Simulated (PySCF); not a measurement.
Gas-phase reaction: 2 CH3CF3 + C2H6 → 4 CH3F + 2 CF

Method: PySCF energies plus ideal-gas RRHO corrections (1 bar). † marks an energy on the PBE0/def2-TZVP geometry and frequencies; other levels use their own. 6-31G* has spherical d functions here. Open shells (unrestricted): CF (multiplicity 2, electronic degeneracy 4); the rest are closed-shell singlets. Spin-orbit splitting is ignored; it lowers the true energy and changes the entropy of CF. B3LYP is the form with VWN-RPA correlation. The harmonic model lacks anharmonicity and excited electronic states, which grow with temperature; levels with a mode under 35 cm⁻¹ are left out. Internal rotation in CH3CF3, C2H6 is treated as a harmonic vibration of one conformer, which makes the entropy rough.

| level | ΔE electronic, kJ | ΔH°(298 K), kJ | ΔS°(298 K), J/K | ΔG°(800 K), kJ |
|---|---|---|---|---|
| B3LYP/6-31G* | 1194 | 1165 | 517 | 756 |
| B3LYP/def2-TZVP† | 1102 | 1075 | 516 | 666 |
| BLYP/def2-TZVP† | 1055 | 1028 | 516 | 619 |
| PBE/def2-SVP | 1270 | 1243 | 515 | 836 |
| PBE/def2-TZVP† | 1176 | 1149 | 516 | 740 |
| PBE0/def2-TZVP | 1196 | 1169 | 516 | 760 |
ΔH° is lowest at BLYP/def2-TZVP† and highest at PBE/def2-SVP. No reference value is set beside these.
